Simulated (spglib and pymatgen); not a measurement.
Space group Cm (No. 8); a = 12.573 Å, b = 3.794 Å, c = 11.456 Å, α = γ = 90.00°, β = 104.89°

| atom | site | symmetry | x | y | z |
|---|---|---|---|---|---|
| Ho | 2a | m | 0.3071 | 0.0000 | 0.2036 |
| Ho | 2a | m | 0.1934 | 0.5000 | 0.8021 |
| Ho | 2a | m | 0.0003 | 0.0000 | 0.0052 |
| Ho | 2a | m | 0.3863 | 0.5000 | 0.5681 |
| Mg | 2a | m | 0.1144 | 0.0000 | 0.4216 |
| S | 2a | m | 0.2568 | 0.0000 | 0.6411 |
| S | 2a | m | 0.2335 | 0.5000 | 0.3525 |
| S | 2a | m | 0.1610 | 0.5000 | 0.0505 |
| S | 2a | m | 0.3404 | 0.0000 | 0.9486 |
| S | 2a | m | 0.4639 | 0.5000 | 0.2234 |
| S | 2a | m | 0.0380 | 0.0000 | 0.7849 |
| S | 2a | m | 0.0049 | 0.5000 | 0.4982 |

**Question.** Decompose the zone-centre vibrations into irreducible representations and say which are IR or Raman active.

**Answer.** Point group m, 12 atoms in the primitive cell, 36 modes. Γ = 24A' + 12A''. Acoustic: 2A' + A''. IR active: 22A' + 11A''. Raman active: 22A' + 11A''. Silent: none. (Labels as in phonopy's character tables, standard setting.)

Structure: Materials Project mp-1223962, relaxed with DFT. Analysis: spglib and pymatgen, 0.01 Å.
